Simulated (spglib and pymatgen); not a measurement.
HfZrS₆ in Pm

Space group Pm (No. 6); a = 5.1556 Å, b = 3.6255 Å, c = 9.2042 Å, α = 90.00°, β = 96.82°, γ = 90.00°

```tsv
atom	site	symmetry	x	y	z
Zr	1a	m	0.2818	0.0000	0.6505
Hf	1b	m	0.7182	0.5000	0.3489
S	1b	m	0.5178	0.5000	0.8229
S	1a	m	0.4818	0.0000	0.1797
S	1b	m	0.1183	0.5000	0.8225
S	1a	m	0.8829	0.0000	0.1797
S	1b	m	0.2387	0.5000	0.4456
S	1a	m	0.7606	0.0000	0.5501
```

How many optical modes are there at Γ, of which symmetry, and which show in IR and Raman spectra?

Point group m, 8 atoms in the primitive cell, 24 modes. Γ = 16A' + 8A''. Acoustic: 2A' + A''. IR active: 14A' + 7A''. Raman active: 14A' + 7A''. Silent: none. (Labels as in phonopy's character tables, standard setting.)

Which tensor components does the point group allow?


- Point group: m
- Centre of inversion: no
- Chiral (Sohncke) group: no
- Spontaneous polarisation: allowed, components x, z
- Dielectric tensor: 4 independent; non-zero ε11, ε22, ε33, ε13
- Piezoelectric tensor: 10 independent; non-zero d11, d12, d13, d15, d24, d26, d31, d32, d33, d35
- Elastic tensor: 13 independent; non-zero C11, C12, C13, C15, C22, C23, C25, C33, C35, C44, C46, C55, C66

(Cartesian frame: b along y, a along x; Voigt indices.)

Structure: Materials Project mp-1224121, relaxed with DFT. Analysis: spglib and pymatgen, 0.01 Å.
